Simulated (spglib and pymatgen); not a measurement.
Simulated powder pattern, Cu Kα1, λ = 1.54056 Å (kinematic, ideal powder, no thermal factors, no anomalous dispersion; the 14 strongest lines at most, above 1 %, up to 2θ = 90°):

| 2θ (°) | I/Imax (%) |
|---|---|
| 28.16 | 100 |
| 30.93 | 26 |
| 33.61 | 46 |
| 35.59 | 25 |
| 38.17 | 20 |
| 38.27 | 33 |
| 42.13 | 14 |
| 48.19 | 9.7 |
| 49.75 | 26 |
| 53.25 | 13 |
| 55.17 | 12 |
| 59.46 | 13 |
| 60.03 | 20 |
| 85.82 | 9.5 |

Q: Pick the candidate that matches the pattern.
(A) Gd3(MnC3)2, P6₃/m (No. 176), a = b = 8.1393 Å, c = 5.0416 Å, α = β = 90.00°, γ = 120.00°
(B) MnCO3, P-1 (No. 2), a = 3.8514 Å, b = 4.8673 Å, c = 6.2000 Å, α = 89.54°, β = 73.79°, γ = 89.89°
(C) Gd3MnB7, Cmcm (No. 63), a = 3.4483 Å, b = 15.9090 Å, c = 9.3708 Å, α = β = γ = 90.00°
(D) GdMoC2, Pnma (No. 62), a = 5.7275 Å, b = 3.4434 Å, c = 10.8195 Å, α = β = γ = 90.00°

A: A, Gd3(MnC3)2, P6₃/m (No. 176), a = b = 8.1393 Å, c = 5.0416 Å, α = β = 90.00°, γ = 120.00°

Other candidates: MnCO3, DFT-relaxed, Materials Project mp-1078473; GdMoC2, DFT-relaxed, Materials Project mp-1106263; Gd3MnB7, DFT-relaxed, Materials Project mp-976437.

Structure: Materials Project mp-28826, relaxed with DFT. Analysis: spglib and pymatgen, 0.01 Å.
